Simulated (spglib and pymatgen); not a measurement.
A powder of HfGaCo is hexagonal.

Simulated powder pattern, Fe Kα, λ = 1.93735 Å (kinematic, ideal powder, no thermal factors, no anomalous dispersion; the 18 strongest lines at most, above 1 %, up to 2θ = 90°):

```tsv
2θ (°)	I/Imax (%)
18.61	3.8
32.52	27
34.73	7.4
37.73	14
48.31	100
50.65	37
52.21	57
58.03	30
62.87	9.2
68.12	2.1
69.43	1.4
71.31	19
73.29	14
78.78	6.5
81.82	25
82.49	5.2
85.50	3.4
89.61	3.9
```

Question: What lattice and cell parameters give these lines?

Answer: Centring P, a = b = 6.919 Å, c = 3.246 Å, α = β = 90.00°, γ = 120.00°. Lines: 18.61° (1 0 -1 0), 32.52° (1 1 -2 0), 34.73° (0001), 37.73° (2 0 -2 0), 48.31° (1 1 -2 1), 50.65° (2 1 -3 0), 52.21° (2 0 -2 1), 58.03° (3 0 -3 0), 62.87° (2 1 -3 1), 68.12° (2 2 -4 0), 69.43° (3 0 -3 1), 71.31° (3 1 -4 0), 73.29° (0002), 78.78° (2 2 -4 1), 81.82° (3 1 -4 1), 82.49° (1 1 -2 2), 85.50° (2 0 -2 2), 89.61° (3 2 -5 0). The structure behind the pattern has space group P-62m (No. 189); the lines alone need not fix it.

Coordinates from mp-1095158 of the Materials Project (computed, not measured). Analysis: spglib and pymatgen, 0.01 Å.
